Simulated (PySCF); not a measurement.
Computed with TPSSh-D3(BJ)/def2-TZVP // PBE0-D3(BJ)/def2-TZVP run with PySCF 2.14.0. Gas-phase values, no solvent. Delta-SCF ions had no search for a lower state. 

Reference species (SMILES): `C` (neutral, multiplicity 1).

| Property | Result |
|---|---|
| HOMO–LUMO gap | 11.68 eV |
| vertical ionisation energy (Delta-SCF) | 14.04 eV |

Changed species: `[NaH]`.

**Question.** Give the shifts of the HOMO–LUMO gap and vertical ionisation energy (Delta-SCF).

**Answer.** the HOMO–LUMO gap falls by 8.55 eV, to 3.13 eV; the vertical ionisation energy (Delta-SCF) drops by 6.66 eV, to 7.38 eV.
